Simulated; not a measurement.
**MnIn2Se2S2 monolayer: the Hubbard U worked by hand**

What arithmetic lies between the response of the shell of MnIn2Se2S2 monolayer and its U?

Main program and level: unnamed code; PBE, U by linear response; plane waves, U on orthogonalised atomic orbitals unless named otherwise, collinear spin, no spin–orbit coupling.

### 1. Starting point

The cell holds 7 atoms: 1 Mn, 2 Se, 2 S and 2 In. Its edges and angles: a = 4.073 Å, b = 4.073 Å, c = 24.771 Å, α = 90.0°, β = 90.0°, γ = 120.0°. It derives from MnIn2Se2S2. one layer cut from the bulk crystal, unrelaxed, 15 A of vacuum. Vacuum lies along c.

The cell comes from a database of computed structures, and need not be the one that the compound takes in experiment.

### 2. The response run

Input file input.yaml:

```yaml
crystal:
  lattice:
    - [4.073499722, 0.0, 0.0]
    - [-2.036749861, 3.527754241, 0.0]
    - [0.0, 0.0, 24.771321]
  atoms:
    - { symbol: Mn, position: [0.0, 0.0, 0.336747], spin: 4.7 }
    - { symbol: Se, position: [0.666666667, 0.333333333, 0.302769] }
    - { symbol: S, position: [0.0, 0.0, 0.436446] }
    - { symbol: In, position: [0.666666667, 0.333333333, 0.487887] }
    - { symbol: S, position: [0.333333333, 0.666666667, 0.547304] }
    - { symbol: In, position: [0.333333333, 0.666666667, 0.648374] }
    - { symbol: Se, position: [0.666666667, 0.333333333, 0.697231] }
magnetization:
  spin_polarized: true
kpoints:
  mp_grid: { grid: [6, 6, 1] }
hamiltonian:
  xc: pbe
  hubbard:
    sites: [{ species: Mn, l: d, u_eff: linear-response }]
    projectors: ortho-atomic
    lr: { qmesh: [2, 2, 1] }
scf:
  occupations: { method: fermi_dirac, width: 0.05 }
output:
  eigenvalues: true
```

Command:

```bash
dft run input.yaml --threads 4 --pin off --max-ram 8192MiB --backend cpu --events-out ev --progress --plain --runs-dir out
```

Numbers of over 12 decimals in the logs are rounded to 6 here.

The log of the run:

```text
Engine: dft, aarch64-unknown-linux-gnu
Pseudopotentials: kind: paw
Pseudopotential: Mn, paw, valence charge 15, recommended cutoff 420 eV (normal), Mn.paw
Pseudopotential: Se, paw, valence charge 16, recommended cutoff 420 eV (normal), Se.paw
Pseudopotential: S, paw, valence charge 6, recommended cutoff 420 eV (normal), S.paw
[...]
k-point 0 ↑: bands = [... 39 lower, -1.1066, -0.9120, -0.9120, 0.1278, 1.0065, 1.8392, 2.0513, 2.0513, ... 7 higher]
  k-point 1 ↑: bands = [... 39 lower, -1.4875, -1.4276, -0.7784, 0.5878, 0.8940, 1.6644, 1.6776, 2.2402, ... 7 higher]
  k-point 2 ↑: bands = [... 39 lower, -1.9813, -1.7073, -0.8066, -0.7272, 0.8380, 1.0221, 1.6843, 2.0220, ... 7 higher]
  k-point 6 ↓: bands = [... 39 lower, 0.4014, 2.3412, 2.4323, 3.3862, 3.9932, 4.7683, 4.8429, 4.8976, ... 7 higher]
Occupation matrices written to <dir>
[key lines of the parts left out:]
SCF converged after 19 iterations
Magnetization: 4.6676 μB (44.8338 up, 40.1662 down)
Free energy (F): -27838.949111 eV
Fermi energy:    1.477196 eV
```

Elapsed: 1.7 min, on 4 threads of Arm Neoverse V1, shared host; peak memory 1.7 GiB; 6.5 min of CPU time.

The cell holds one Mn shell, so at each wavevector the bare response χ₀ and the screened one χ are single numbers (electrons per eV of shift):

| q (fractions) | weight | χ₀ | χ |
| --- | --- | --- | --- |
| 0 0 0 | 0.25 | -0.2902 | -0.1267 |
| 0 -0.5 0 | 0.75 | -0.3559 | -0.1341 |

### 3. U from the wavevectors

In the supercell that the mesh stands for, the matrices χ₀ and χ are diagonal in q. The on-site element of χ₀⁻¹ − χ⁻¹ is then the weighted mean of 1/χ₀(q) − 1/χ(q):

| q | 1/χ₀ | 1/χ | difference (eV) | × weight |
| --- | --- | --- | --- | --- |
| 0 0 0 | -3.446 | -7.893 | 4.447 | 1.112 |
| 0 -0.5 0 | -2.810 | -7.457 | 4.647 | 3.486 |

The sum is U = 4.60 eV.

### 4. What came out

| Quantity | Value |
| --- | --- |
| U by hand | 4.60 eV |
| the program's plain matrix element | 4.60 eV |
| the U that it reports | 4.61 eV |

What this shows: The hand sum gives 4.60 eV against the program's plain element of 4.60 eV. The point q = 0 alone, where all images are shifted together, would give 4.45 eV. Inverting the averaged responses instead, 1/⟨χ₀⟩ − 1/⟨χ⟩ = 4.62 eV, leaves out how a shift on one site moves its neighbours. U belongs to the state on which the response was measured and to the projectors (ortho-atomic); the state printed in the log is the closing SCF at the computed U.

[Logs and program files are shortened in this print: banners, set-up blocks, solver, clock and traceback lines can be left out without a mark of their own.]

[Logs are printed without paths, hosts, clocks, repeated set-up lines and the standing remarks that a program may print on its own settings, such as how far it seeks lower states.]

[Hosts, paths, dates, database ids (printed as entryN), source tags and the programs' standing remarks are cut or masked in the printed files.]

[Where a cell is said to come from a database of computed structures, the database is the Materials Project.]
